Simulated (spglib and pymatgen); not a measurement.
## Ca2Os2O7: a form to analyse

An unreduced description of a crystal follows.

```xyz
22
Lattice="3.6054 -5.0844 3.7162 0.0000 -10.1688 7.4324 3.6054 -5.0844 -3.7162" Properties=species:S:1:pos:R:3 pbc="T T T"
Ca     0.6874    -5.1219     2.5297
Ca     0.6874   -10.2063     6.2459
Ca     2.4901    -7.6641     4.3878
Ca     2.4901   -12.7485     4.3878
O      2.4901   -10.2063     3.2709
O      4.6352   -11.5471     3.8981
O      2.4901    -6.6903     2.3859
O      3.9504    -6.4626     0.1819
O      2.4901   -11.7747     6.3897
O      2.4901    -3.5534     2.3859
O      4.6352   -16.6315     4.8775
O      3.9504   -13.9499     7.6143
O      3.9504   -11.5471     1.1613
O      6.0955   -10.2063     1.7886
O      4.6352    -8.8655     3.8981
O      6.0955   -13.7223     2.6735
O      3.9504    -8.8655     1.1613
O      4.6352   -13.9499     4.8775
Os     4.2928   -10.2063     2.5297
Os     2.4901   -12.7485     8.1040
Os     2.4901    -7.6641     0.6716
Os     4.2928   -15.2907     6.2459
```

Q: What is the symmetry of this crystal? Give space group, standard cell and sites.

A: Orthorhombic, point group mmm, Pearson symbol oI44; the primitive cell holds 22 atoms. Sites, in one of the equivalent choices of origin:

Space group Imma (No. 74); a = 7.2109 Å, b = 10.1688 Å, c = 7.4324 Å, α = β = γ = 90.00°

```tsv
atom	site	symmetry	x	y	z
Ca	4a	2/m..	0.0000	0.0000	0.0000
Ca	4d	.2/m.	0.2500	0.2500	0.7500
Os	4c	.2/m.	0.2500	0.2500	0.2500
Os	4b	2/m..	0.0000	0.0000	0.5000
O	16j	1	0.2975	0.1181	0.0659
O	4e	mm2	0.0000	0.2500	0.1503
O	8h	m..	0.0000	0.0958	0.7307
```

The structure is the DFT-relaxed one (GGA, GGA+U or r2SCAN) of Materials Project entry mp-2923. Analysis: spglib and pymatgen, 0.01 Å.
